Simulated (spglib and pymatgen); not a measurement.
An unreduced description of a crystal follows.

```yaml
crystal:
  lattice:
    - [3.52379, 0.00000, 0.00000]
    - [-3.52379, 0.00000, -7.09353]
    - [0.00000, 3.52379, 0.00000]
  atoms:
    - { symbol: Al, position: [0.38007, 0.83784, 0.99494] }
    - { symbol: Mn, position: [0.88007, 0.33784, 0.99494] }
    - { symbol: Ni, position: [0.38007, 0.33784, 0.49494] }
    - { symbol: Ni, position: [0.13848, 0.09625, 0.99494] }
    - { symbol: Ni, position: [0.62166, 0.57943, 0.99494] }
    - { symbol: Ni, position: [0.63848, 0.09625, 0.49494] }
    - { symbol: Ni, position: [0.88007, 0.83784, 0.49494] }
    - { symbol: Ni, position: [0.12166, 0.57943, 0.49494] }
```

Q: Find the space group, the conventional cell and the occupied Wyckoff positions.

A: Tetragonal, point group 4/mmm, Pearson symbol tP8; the primitive cell holds 8 atoms. Sites, in one of the equivalent choices of origin:

Space group P4/mmm (No. 123); a = 3.524 Å, b = 3.524 Å, c = 7.094 Å, α = 90.00°, β = 90.00°, γ = 90.00°

```
atom  site  symmetry       x       y       z
----  ----  --------  ------  ------  ------
Mn      1b     4/mmm  0.0000  0.0000  0.5000
Al      1a     4/mmm  0.0000  0.0000  0.0000
Ni      1c     4/mmm  0.5000  0.5000  0.0000
Ni      1d     4/mmm  0.5000  0.5000  0.5000
Ni      4i      2mm.  0.0000  0.5000  0.2584
```

Coordinates from mp-1221740 of the Materials Project (computed, not measured). (spglib and pymatgen; tolerance 0.01 Å.)
